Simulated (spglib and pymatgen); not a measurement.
```
Sc6ReO12
1.0
    4.67144     2.69706     2.92605
   -4.67144     2.69706     2.92605
    0.00000    -5.39411     2.92605
Sc Re O
6 1 12
Direct
  0.39174   0.67114   0.85574
  0.60826   0.32886   0.14426
  0.85574   0.39174   0.67114
  0.14426   0.60826   0.32886
  0.67114   0.85574   0.39174
  0.32886   0.14426   0.60826
  0.00000   0.00000   0.00000
  0.17778   0.41801   0.58681
  0.82222   0.58199   0.41319
  0.58681   0.17778   0.41801
  0.41319   0.82222   0.58199
  0.41801   0.58681   0.17778
  0.58199   0.41319   0.82222
  0.69601   0.90202   0.04453
  0.30399   0.09798   0.95547
  0.04453   0.69601   0.90202
  0.95547   0.30399   0.09798
  0.90202   0.04453   0.69601
  0.09798   0.95547   0.30399
```

Question: Give the reciprocal lattice vectors (with 2π) and the volume of the Brillouin zone.

Answer: rows in 1/Å:
```
 0.6725   0.3883   0.7158
-0.6725   0.3883   0.7158
 0.0000  -0.7765   0.7158
```

Zone volume 1.121 Å⁻³.

Question: Reduce the Γ-centred 8×8×8 Monkhorst–Pack mesh by symmetry and time reversal: how many points are left?

Answer: 90 of 512.

Structure: Materials Project mp-13191, relaxed with DFT. By spglib and pymatgen, symprec 0.01 Å.
